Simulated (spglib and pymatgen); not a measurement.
Space group P4/nmm, origin choice 1 (No. 129); a = b = 4.4104 Å, c = 3.2154 Å, α = β = γ = 90.00°

| atom | site | symmetry | x | y | z |
|---|---|---|---|---|---|
| Na | 2a | -4m2 | 0.0000 | 0.0000 | 0.0000 |
| H | 2c | 4mm | 0.5000 | 0.0000 | 0.4643 |
| O | 2c | 4mm | 0.0000 | 0.5000 | 0.2352 |

Question: Do the factor-group analysis of the Γ-point phonons.

Answer: Point group 4/mmm, 6 atoms in the primitive cell, 18 modes. Γ = 2A1g + B1g + 3Eg + 3A2u + 3Eu. Acoustic: A2u + Eu. IR active: 2A2u + 2Eu. Raman active: 2A1g + B1g + 3Eg. Silent: none. (Labels as in phonopy's character tables, standard setting.)

The structure is the DFT-relaxed one (GGA, GGA+U or r2SCAN) of Materials Project entry mp-1179949. (spglib and pymatgen; tolerance 0.01 Å.)
